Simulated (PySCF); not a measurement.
C₃H₁₁ClSi₂, SMILES CC[Si@@](C)([SiH3])Cl. Heavy atoms are numbered as in [CH3:1][CH2:2][Si@@:3]([CH3:4])([SiH3:5])[Cl:6]. Hydrogens are named by the atom that carries them.

Geometry optimised at r2SCAN-D4/def2-SVP. The structure was generated by enumeration; whether it is a known compound was not checked. The values are those of a single conformer.

Calculation: PBE/def2-TZVP in PySCF.

ESP charges are fitted to the potential on shells at 1.4 to 2.0 van der Waals radii. Atomic charges (e), one atom of each kind:

```json
[
 {"atom": "C1 (CH3)", "IAO": "-0.42", "ESP fit": "-0.35", "meta-Löwdin": "-0.34", "Mulliken": "-0.37"},
 {"atom": "C2 (CH2)", "IAO": "-0.54", "ESP fit": "0.01", "meta-Löwdin": "-0.43", "Mulliken": "-0.26"},
 {"atom": "Si3", "IAO": "0.82", "ESP fit": "0.44", "meta-Löwdin": "0.72", "Mulliken": "0.36"},
 {"atom": "C4 (CH3)", "IAO": "-0.73", "ESP fit": "-0.67", "meta-Löwdin": "-0.60", "Mulliken": "-0.46"},
 {"atom": "Si5 (SiH3)", "IAO": "0.22", "ESP fit": "-0.11", "meta-Löwdin": "0.13", "Mulliken": "-0.01"},
 {"atom": "Cl6", "IAO": "-0.33", "ESP fit": "-0.21", "meta-Löwdin": "-0.32", "Mulliken": "-0.25"},
 {"atom": "H on C1", "IAO": "0.14", "ESP fit": "0.10", "meta-Löwdin": "0.11", "Mulliken": "0.12"},
 {"atom": "H on C2", "IAO": "0.15", "ESP fit": "0.03", "meta-Löwdin": "0.12", "Mulliken": "0.11"},
 {"atom": "H on C4", "IAO": "0.17", "ESP fit": "0.19", "meta-Löwdin": "0.14", "Mulliken": "0.15"},
 {"atom": "H on Si5", "IAO": "-0.08", "ESP fit": "-0.01", "meta-Löwdin": "-0.06", "Mulliken": "-0.01"}
]
```

Task: Give the Mayer and Wiberg (Löwdin basis) orders of the bonds. (The exact figures need the calculation; the answer reports its results.)

Result: 
```json
[
 {"bond": "C1–C2", "Mayer": "1.00", "Wiberg": "1.32"},
 {"bond": "C2–Si3", "Mayer": "0.97", "Wiberg": "1.12"},
 {"bond": "Si3–C4", "Mayer": "0.97", "Wiberg": "1.21"},
 {"bond": "Si3–Si5", "Mayer": "0.95", "Wiberg": "1.07"},
 {"bond": "Si3–Cl6", "Mayer": "1.12", "Wiberg": "1.69"}
]
```
